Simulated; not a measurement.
Relaxation of [ZrF2(CH3)]+ (start shape: trigonal planar). Method: PBE0-D3(BJ)/def2-TZVP with def2 ECPs, restricted.

Input for the program:
```yaml
crystal:
  periodic: [false, false, false]
  atoms:
    - { symbol: Zr, position_ang: [0.6474, 1.1214, 0.0] }
    - { symbol: F, position_ang: [3.0433, 1.1214, 0.0] }
    - { symbol: F, position_ang: [-0.5505, 3.1963, 0.0] }
    - { symbol: C, position_ang: [-0.6486, -1.1234, 0.0] }
    - { symbol: H, position_ang: [-0.8305, -1.4385, -1.0275] }
    - { symbol: H, position_ang: [-0.0599, -1.8834, 0.5137] }
    - { symbol: H, position_ang: [-1.6011, -0.9936, 0.5137] }
basis:
  gaussian: { orbitals: def2-TZVP }
hamiltonian:
  xc: pbe0
  dispersion: d3bj
total_charge: 1
magnetization:
  spin_polarized: false
relax:
  f_tol: 0.004
  max_steps: 150
  escape_saddle: false
```

Output:

```
[...]
relax step   5: F+E_penalty+E_count = -7792.14334523 eV  Δ(F+E_penalty+E_count) = -1.125e-1 eV  max|allowed force component| = 1.993e0 eV/Å  Δτ_max = 0.1951 Å  (38 SCF iters, accepted)
these checks for a lower state are left out or cut short: starts, cluster_reference, orbital_swaps, neighbouring_geometries, increment
integrals: 0.06 GiB planned
1023 factors; their error is unknown
mean field: 0.56 GiB planned
mean field -7792.15058607 eV, -286.3562523286 hartree, gradient 8.6e-6 eV, S^2 0.000000; 0 other end points of the search recorded, 0 dependent functions left out
the calculation of the forces begins
reference -7792.15063023 eV, -286.3562539515 hartree; 19, 19 occupied and 132, 132 virtual orbitals, 1023 factors
relax step   6: F+E_penalty+E_count = -7792.24489110 eV  Δ(F+E_penalty+E_count) = -1.015e-1 eV  max|allowed force component| = 3.302e-1 eV/Å  Δτ_max = 0.0574 Å  (33 SCF iters, accepted)
these checks for a lower state are left out or cut short: starts, cluster_reference, orbital_swaps, neighbouring_geometries, increment
integrals: 0.06 GiB planned
1023 factors; their error is unknown
mean field: 0.56 GiB planned
mean field evaluation 64: about -7792.1611 eV, gradient 2.8e-4 eV
mean field -7792.16105877 eV, -286.3566371934 hartree, gradient 1.9e-5 eV, S^2 0.000000; 0 other end points of the search recorded, 0 dependent functions left out
the calculation of the forces begins
reference -7792.16110295 eV, -286.3566388168 hartree; 19, 19 occupied and 132, 132 virtual orbitals, 1023 factors
relax step   7: F+E_penalty+E_count = -7792.25543216 eV  Δ(F+E_penalty+E_count) = -1.054e-2 eV  max|allowed force component| = 1.823e-1 eV/Å  Δτ_max = 0.0335 Å  (33 SCF iters, accepted)
these checks for a lower state are left out or cut short: starts, cluster_reference, orbital_swaps, neighbouring_geometries, increment
integrals: 0.06 GiB planned
1023 factors; their error is unknown
mean field: 0.55 GiB planned
mean field -7792.21076661 eV, -286.3584639228 hartree, gradient 2.3e-5 eV, S^2 0.000000; 0 other end points of the search recorded, 0 dependent functions left out
the calculation of the forces begins
reference -7792.21081181 eV, -286.3584655838 hartree; 19, 19 occupied and 132, 132 virtual orbitals, 1023 factors
relax step   8: F+E_penalty+E_count = -7792.30535821 eV  Δ(F+E_penalty+E_count) = -4.993e-2 eV  max|allowed force component| = 7.728e-1 eV/Å  Δτ_max = 0.1955 Å  (37 SCF iters, accepted)
these checks for a lower state are left out or cut short: starts, cluster_reference, orbital_swaps, neighbouring_geometries, increment
integrals: 0.06 GiB planned
1023 factors; their error is unknown
mean field: 0.56 GiB planned
mean field -7792.21298604 eV, -286.3585454854 hartree, gradient 1.8e-5 eV, S^2 0.000000; 0 other end points of the search recorded, 0 dependent functions left out
the calculation of the forces begins
reference -7792.21303225 eV, -286.3585471834 hartree; 19, 19 occupied and 132, 132 virtual orbitals, 1023 factors
relax step   9: F+E_penalty+E_count = -7792.30842399 eV  Δ(F+E_penalty+E_count) = -3.066e-3 eV  max|allowed force component| = 1.576e0 eV/Å  Δτ_max = 0.1950 Å  (39 SCF iters, accepted)
these checks for a lower state are left out or cut short: starts, cluster_reference, orbital_swaps, neighbouring_geometries, increment
integrals: 0.06 GiB planned
1023 factors; their error is unknown
mean field: 0.56 GiB planned
mean field -7792.36743146 eV, -286.3642212498 hartree, gradient 2.3e-5 eV, S^2 0.000000; 0 other end points of the search recorded, 0 dependent functions left out
the calculation of the forces begins
reference -7792.36747632 eV, -286.3642228985 hartree; 19, 19 occupied and 132, 132 virtual orbitals, 1023 factors
relax step  10: F+E_penalty+E_count = -7792.46391271 eV  Δ(F+E_penalty+E_count) = -1.555e-1 eV  max|allowed force component| = 7.223e-1 eV/Å  Δτ_max = 0.1558 Å  (38 SCF iters, accepted)
these checks for a lower state are left out or cut short: starts, cluster_reference, orbital_swaps, neighbouring_geometries, increment
integrals: 0.06 GiB planned
1023 factors; their error is unknown
mean field: 0.56 GiB planned
mean field evaluation 96: about -7792.4107 eV, gradient 8.2e-5 eV
mean field -7792.41073694 eV, -286.3658126969 hartree, gradient 2.3e-5 eV, S^2 0.000000; 0 other end points of the search recorded, 0 dependent functions left out
the calculation of the forces begins
reference -7792.41078067 eV, -286.3658143040 hartree; 19, 19 occupied and 132, 132 virtual orbitals, 1023 factors
relax step  11: F+E_penalty+E_count = -7792.50815307 eV  Δ(F+E_penalty+E_count) = -4.424e-2 eV  max|allowed force component| = 1.709e-1 eV/Å  Δτ_max = 0.0874 Å  (38 SCF iters, accepted)
these checks for a lower state are left out or cut short: starts, cluster_reference, orbital_swaps, neighbouring_geometries, increment
integrals: 0.06 GiB planned
1023 factors; their error is unknown
mean field: 0.56 GiB planned
mean field -7792.41402504 eV, -286.3659335325 hartree, gradient 1.8e-5 eV, S^2 0.000000; 0 other end points of the search recorded, 0 dependent functions left out
the calculation of the forces begins
reference -7792.41406881 eV, -286.3659351409 hartree; 19, 19 occupied and 132, 132 virtual orbitals, 1023 factors
relax step  12: F+E_penalty+E_count = -7792.51095496 eV  Δ(F+E_penalty+E_count) = -2.802e-3 eV  max|allowed force component| = 1.463e-1 eV/Å  Δτ_max = 0.0725 Å  (33 SCF iters, accepted)
these checks for a lower state are left out or cut short: starts, cluster_reference, orbital_swaps, neighbouring_geometries, increment
integrals: 0.06 GiB planned
1023 factors; their error is unknown
mean field: 0.57 GiB planned
mean field -7792.41685947 eV, -286.3660376955 hartree, gradient 2.0e-5 eV, S^2 0.000000; 0 other end points of the search recorded, 0 dependent functions left out
the calculation of the forces begins
reference -7792.41690327 eV, -286.3660393051 hartree; 19, 19 occupied and 132, 132 virtual orbitals, 1023 factors
relax step  13: F+E_penalty+E_count = -7792.51402766 eV  Δ(F+E_penalty+E_count) = -3.073e-3 eV  max|allowed force component| = 4.120e-2 eV/Å  Δτ_max = 0.0294 Å  (34 SCF iters, accepted)
these checks for a lower state are left out or cut short: starts, cluster_reference, orbital_swaps, neighbouring_geometries, increment
integrals: 0.06 GiB planned
1023 factors; their error is unknown
mean field: 0.57 GiB planned
mean field -7792.41700766 eV, -286.3660431414 hartree, gradient 2.4e-5 eV, S^2 0.000000; 0 other end points of the search recorded, 0 dependent functions left out
the calculation of the forces begins
reference -7792.41705147 eV, -286.3660447514 hartree; 19, 19 occupied and 132, 132 virtual orbitals, 1023 factors
relax step  14: F+E_penalty+E_count = -7792.51418001 eV  Δ(F+E_penalty+E_count) = -1.523e-4 eV  max|allowed force component| = 1.449e-2 eV/Å  Δτ_max = 0.0082 Å  (33 SCF iters, accepted)
these checks for a lower state are left out or cut short: starts, cluster_reference, orbital_swaps, neighbouring_geometries, increment
integrals: 0.06 GiB planned
1023 factors; their error is unknown
mean field: 0.57 GiB planned
mean field -7792.41702578 eV, -286.3660438075 hartree, gradient 2.4e-5 eV, S^2 0.000000; 0 other end points of the search recorded, 0 dependent functions left out
the calculation of the forces begins
reference -7792.41706961 eV, -286.3660454183 hartree; 19, 19 occupied and 132, 132 virtual orbitals, 1023 factors
relax step  15: F+E_penalty+E_count = -7792.51419758 eV  Δ(F+E_penalty+E_count) = -1.757e-5 eV  max|allowed force component| = 1.805e-3 eV/Å  Δτ_max = 0.0027 Å  (34 SCF iters, accepted)
integrals: 0.06 GiB planned
1023 factors; their error is unknown
mean field: 0.57 GiB planned
mean field evaluation 128: about -7792.3785 eV, gradient 2.4e-1 eV
mean field -7792.41702578 eV, -286.3660438075 hartree, gradient 4.7e-5 eV, S^2 0.000000; 1 other end points of the search recorded, 0 dependent functions left out
the calculation of the forces begins
reference -7792.41706961 eV, -286.3660454183 hartree; 19, 19 occupied and 132, 132 virtual orbitals, 1023 factors
Total energy: -7792.51424141 eV, -286.3696164160 hartree
Atom 0 at     0.572489     0.991283    -0.535496 Å, force     0.001036     0.001643     0.001805 eV/Å
Atom 1 at     2.232298     0.835698     0.247426 Å, force    -0.001269     0.000106    -0.000929 eV/Å
Atom 2 at    -0.392703     2.351017     0.246589 Å, force     0.000716    -0.000944    -0.000919 eV/Å
Atom 3 at    -0.460278    -0.797336    -0.026496 Å, force     0.000043    -0.000487    -0.000994 eV/Å
Atom 4 at    -0.730719    -1.264687    -0.991850 Å, force    -0.000219    -0.000002    -0.001227 eV/Å
Atom 5 at     0.163479    -1.504963     0.529465 Å, force    -0.000947     0.000463     0.001176 eV/Å
Atom 6 at    -1.384466    -0.610811     0.530262 Å, force     0.000639    -0.000779     0.001088 eV/Å
Dipole moment:    -0.176017    -0.305437    -0.989724 e Å
```

Vibrations at the relaxed geometry, end of the output:

```
WARN: phonons: modes at or below zero, which the zero-point energy, F, S and C_V leave out: 1, the lowest at -52.16 cm⁻¹ …
Total energy: -7792.51424059 eV, -286.3696163860 hartree
Atom 0 at     0.572489     0.991283    -0.535496 Å, force     0.001009     0.001598     0.001860 eV/Å
Atom 1 at     2.232298     0.835698     0.247426 Å, force    -0.001251     0.000129    -0.000943 eV/Å
Atom 2 at    -0.392703     2.351017     0.246589 Å, force     0.000728    -0.000917    -0.000934 eV/Å
Atom 3 at    -0.460278    -0.797336    -0.026496 Å, force     0.000042    -0.000490    -0.001009 eV/Å
Atom 4 at    -0.730719    -1.264687    -0.991850 Å, force    -0.000219    -0.000003    -0.001234 eV/Å
Atom 5 at     0.163479    -1.504963     0.529465 Å, force    -0.000947     0.000462     0.001174 eV/Å
Atom 6 at    -1.384467    -0.610811     0.530262 Å, force     0.000639    -0.000779     0.001086 eV/Å
Dipole moment:    -0.176017    -0.305437    -0.989725 e Å
Vibrations: -52.16 139.89 166.61 173.30 405.44 528.19 580.29 750.96 756.65 1191.12 1356.58 1384.99 2965.96 3082.11 3131.35 cm⁻¹, zero-point energy 1.029902 eV
```

Outcome: the intended bonds are there, in a shape that is pyramidal, angles summing to 321°; first-order saddle, 52i cm⁻¹. The symmetry of the start probably held the run here. Following the imaginary mode down leads 0.22 kcal/mol lower, to a minimum (same bonds, pyramidal, angles summing to 319°; Cs). Bonds are judged by distance (1.2 times the sum of covalent radii, 1.32 for bridging hydrogen, 1.5 where pieces are held stiffly; atoms across a flat four-ring of two O, N, S or halogen bridges, and doubly bridged s-block atoms, are not joined).
